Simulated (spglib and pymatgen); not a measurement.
A powder of Dy₂Ga₈Fe is tetragonal.

Simulated powder pattern, Fe Kα, λ = 1.93735 Å (kinematic, ideal powder, no thermal factors, no anomalous dispersion; the 18 strongest lines at most, above 1 %, up to 2θ = 90°):

```
2θ (°)  I/Imax (%)
------  ----------
19.99          5.6
26.26           23
30.17          3.2
33.22          2.7
38.88          9.1
40.42           13
42.83           61
48.85          100
51.42           25
54.05           60
56.45           11
61.06          5.1
69.61          5.6
75.43          2.4
77.84           31
79.97           20
86.80          7.5
87.41          2.9
```

Question: Assign Miller indices and find the cell.

Answer: Centring P, a = b = 4.2639 Å, c = 11.1646 Å, α = β = γ = 90.00°. Lines: 19.99° (002), 26.26° (100), 30.17° (003), 33.22° (102), 38.88° (111), 40.42° (103), 42.83° (112), 48.85° (113), 51.42° (005), 54.05° (200), 56.45° (114), 61.06° (210), 69.61° (213), 75.43° (116), 77.84° (205), 79.97° (220), 86.80° (117), 87.41° (206). The structure behind the pattern has space group P4/mmm (No. 123); the lines alone need not fix it.

Coordinates from mp-1102259 of the Materials Project (computed, not measured). Worked out with spglib and pymatgen to 0.01 Å.
